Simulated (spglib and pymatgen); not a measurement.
# Ce(SnPt)2 in P4/nmm

Space group P4/nmm, origin choice 1 (No. 129); a = b = 4.631 Å, c = 10.586 Å, α = β = γ = 90.00°

| atom | site | symmetry | x | y | z |
|---|---|---|---|---|---|
| Ce | 2c | 4mm | 0.0000 | 0.5000 | 0.2437 |
| Sn | 2b | -4m2 | 0.5000 | 0.5000 | 0.5000 |
| Sn | 2c | 4mm | 0.5000 | 0.0000 | 0.1256 |
| Pt | 2a | -4m2 | 0.0000 | 0.0000 | 0.0000 |
| Pt | 2c | 4mm | 0.5000 | 0.0000 | 0.3699 |

Problem. List all atoms of the conventional cell.

Solution. 10 atoms, in fractional coordinates:

| atom | x | y | z |
|---|---|---|---|
| Ce | 0.0000 | 0.5000 | 0.2437 |
| Ce | 0.5000 | 0.0000 | 0.7563 |
| Sn | 0.0000 | 0.0000 | 0.5000 |
| Sn | 0.5000 | 0.5000 | 0.5000 |
| Sn | 0.0000 | 0.5000 | 0.8744 |
| Sn | 0.5000 | 0.0000 | 0.1256 |
| Pt | 0.0000 | 0.0000 | 0.0000 |
| Pt | 0.5000 | 0.5000 | 0.0000 |
| Pt | 0.0000 | 0.5000 | 0.6301 |
| Pt | 0.5000 | 0.0000 | 0.3699 |

Structure: Materials Project mp-672267, relaxed with DFT. Worked out with spglib and pymatgen to 0.01 Å.
